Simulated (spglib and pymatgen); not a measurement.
Simulated powder pattern, Cu Kα, λ = 1.54184 Å (kinematic, ideal powder, no thermal factors, no anomalous dispersion; the 14 strongest lines at most, above 1 %, up to 2θ = 90°):

| 2θ (°) | I/Imax (%) |
|---|---|
| 12.49 | 10 |
| 21.72 | 12 |
| 25.13 | 9.5 |
| 25.64 | 3.8 |
| 31.33 | 9.3 |
| 33.85 | 100 |
| 44.27 | 42 |
| 44.58 | 3.5 |
| 45.51 | 13 |
| 56.87 | 22 |
| 65.37 | 25 |
| 74.78 | 19 |
| 76.58 | 8.6 |
| 81.49 | 6.9 |

Problem. Pick the candidate that matches the pattern.
(A) Y2Si3Rh, P6₃/mmc (No. 194), a = b = 8.1834 Å, c = 7.9729 Å, α = β = 90.00°, γ = 120.00°
(B) Y5Si3H, P6₃/mcm (No. 193), a = b = 8.4748 Å, c = 6.2480 Å, α = β = 90.00°, γ = 120.00°
(C) Y5(SiSb)2, Cmce (No. 64), a = 15.1288 Å, b = 7.8798 Å, c = 7.8943 Å, α = β = γ = 90.00°
(D) Y2Si5Rh3, C2/c (No. 15), a = 11.0808 Å, b = 11.7607 Å, c = 5.6672 Å, α = γ = 90.00°, β = 118.18°

Solution. A, Y2Si3Rh, P6₃/mmc (No. 194), a = b = 8.1834 Å, c = 7.9729 Å, α = β = 90.00°, γ = 120.00°

Other candidates: Y5(SiSb)2, DFT-relaxed, Materials Project mp-1207727; Y2Si5Rh3, DFT-relaxed, Materials Project mp-9882; Y5Si3H, DFT-relaxed, Materials Project mp-1189066.

Coordinates from mp-1207724 of the Materials Project (computed, not measured). Worked out with spglib and pymatgen to 0.01 Å.
